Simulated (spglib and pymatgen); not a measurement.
An unreduced description of a crystal follows.

```xyz
14
Lattice="0.6418 3.1063 -1.5914 -1.4627 3.0162 5.2976 5.0977 4.3527 2.6386" Properties=species:S:1:pos:R:3 pbc="T T T"
H      2.8784     6.6567     5.2600
H      1.1280     5.1718     5.6125
H      3.4974     5.4075     3.0714
H      4.2236     7.5512     3.5916
H      1.0437     6.1346     3.5009
H      1.7470     3.9227     3.4239
O      5.0056     7.1735     3.1698
O      3.7359     6.7055     5.7011
O      0.2616     6.5122     3.9227
O      2.6661     2.5821     1.1778
O      3.4220     4.9811     2.2085
O      0.8896     3.8738     2.9827
Tb     3.7918     9.0404     6.3243
Tb     1.4755     4.6454     0.7682
```

Q: Find the space group, the conventional cell and the occupied Wyckoff positions.

A: Hexagonal, point group 6/m, Pearson symbol hP14; the primitive cell holds 14 atoms. Sites, in one of the equivalent choices of origin:

Space group P6₃/m (No. 176); a = b = 6.269 Å, c = 3.549 Å, α = β = 90.00°, γ = 120.00°

```tsv
atom	site	symmetry	x	y	z
Tb	2c	-6..	0.3333	0.6667	0.2500
H	6h	m..	0.2759	0.1367	0.2500
O	6h	m..	0.3943	0.3108	0.2500
```

Coordinates from mp-24121 of the Materials Project (computed, not measured). By spglib and pymatgen, symprec 0.01 Å.
